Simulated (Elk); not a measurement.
# A series of runs on CaS (Fm-3m, 2 atoms in the cell)

```
CaS
1.0
    0.00000     2.83498     2.83498
    2.83498     0.00000     2.83498
    2.83498     2.83498     0.00000
Ca S
1 1
Direct
  0.00000   0.00000   0.00000
  0.50000   0.50000   0.50000
```

Base run A: PBE, all-electron FP-LAPW, Elk's shipped species files, APW+lo basis with extra local orbitals (Elk 10.2.4), self-consistent single point.

Its settings: xctype = 20; rgkmax = 8; stype = 3; swidth = 0.000367493 Ha; ngridk = 10 10 10; gmaxvr = 14 1/bohr; nxlo = 2; lorbcnd = true; lmaxi = 2.

The starting cell comes from a database of computed structures (which also holds hypothetical and non-ambient phases and stackings), without a prior relaxation at this level. Its lattice was rescaled by a random factor within 2.5 % of one. Values depend on the basis (sphere radii, cutoffs, local orbitals), which need not be converged.

ΔF is the free energy per atom less that of run A. 

```
run                                    change  ΔF (meV/atom)  gap on the mesh (eV)  basis size
---  ----------------------------------------  -------------  --------------------  ----------
A                                        base           0.00                 2.281         364
B                      lattice scaled by 0.97           60.0                 2.026         345
C     lattice scaled by 0.97; rgkmax: 8 → 6.2          173.2                 2.052         235
D                     lattice scaled by 0.985           19.8                 2.161         357
E    lattice scaled by 0.985; rgkmax: 8 → 6.2          136.8                 2.209         248
F                     lattice scaled by 1.015          -1.99                 2.385         394
G    lattice scaled by 1.015; rgkmax: 8 → 6.2          114.7                 2.432         250
H                      lattice scaled by 1.03           11.6                 2.474         394
I     lattice scaled by 1.03; rgkmax: 8 → 6.2          127.7                 2.482         251
J                             rgkmax: 8 → 6.2          115.9                 2.325         248
```

Run F against A: The free energy falls by 2.0 meV/atom and the gap on the mesh goes from 2.281 to 2.385 eV.

Run J against A: The free energy goes up by 116 meV/atom and the gap on the mesh goes from 2.281 to 2.325 eV.

Run D against A: The free energy goes up by 19.8 meV/atom and the gap on the mesh goes from 2.281 to 2.161 eV.
